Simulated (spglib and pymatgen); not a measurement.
Space group Cmcm (No. 63); a = 11.2714 Å, b = 6.4986 Å, c = 8.7877 Å, α = β = γ = 90.00°

```json
[
 {"atom": "Ho", "site": "8e", "symmetry": "2..", "x": "0.1706", "y": "0.0000", "z": "0.0000"},
 {"atom": "Ho", "site": "4b", "symmetry": "2/m..", "x": "0.0000", "y": "0.5000", "z": "0.0000"},
 {"atom": "B", "site": "8g", "symmetry": "..m", "x": "0.1211", "y": "0.2869", "z": "0.2500"},
 {"atom": "B", "site": "4c", "symmetry": "m2m", "x": "0.0000", "y": "0.0771", "z": "0.7500"},
 {"atom": "O", "site": "8g", "symmetry": "..m", "x": "0.1093", "y": "0.0562", "z": "0.2500"},
 {"atom": "O", "site": "16h", "symmetry": "1", "x": "0.1757", "y": "0.3421", "z": "0.1076"},
 {"atom": "O", "site": "8f", "symmetry": "m..", "x": "0.0000", "y": "0.1856", "z": "0.6056"},
 {"atom": "O", "site": "4c", "symmetry": "m2m", "x": "0.0000", "y": "0.3835", "z": "0.2500"}
]
```

**Question.** Compute the powder pattern for Cu Kα radiation (λ = 1.54184 Å).

**Answer.** Simulated powder pattern, Cu Kα, λ = 1.54184 Å (kinematic, ideal powder, no thermal factors, no anomalous dispersion; the 30 strongest lines at most, above 1 %, up to 2θ = 90°):

```tsv
2θ (°)	d (Å)	I/Imax (%)	hkl
20.21	4.394	79	(002)
27.42	3.253	86	(310)
27.45	3.249	43	(020)
34.30	2.614	100	(312)
34.33	2.613	50	(022)
41.09	2.197	16	(004)
48.46	1.879	15	(600)
48.51	1.877	30	(330)
50.11	1.821	48	(314)
50.12	1.820	24	(024)
53.01	1.727	17	(602)
53.06	1.726	35	(332)
56.59	1.626	11	(620)
56.66	1.625	5.7	(040)
60.72	1.525	21	(622)
60.78	1.524	11	(042)
65.36	1.428	6.7	(604)
65.40	1.427	13	(334)
70.52	1.335	15	(316)
70.53	1.335	7.4	(026)
72.28	1.307	15	(624)
72.34	1.306	7.4	(044)
77.64	1.230	4.3	(910)
77.71	1.229	4.4	(640)
77.75	1.228	4.4	(350)
81.23	1.184	9.8	(912)
81.30	1.183	10.0	(642)
81.34	1.183	10.0	(352)
83.74	1.155	3.7	(606)
83.78	1.155	7.5	(336)
```

Structure: Materials Project mp-752713, relaxed with DFT. By spglib and pymatgen, symprec 0.01 Å.
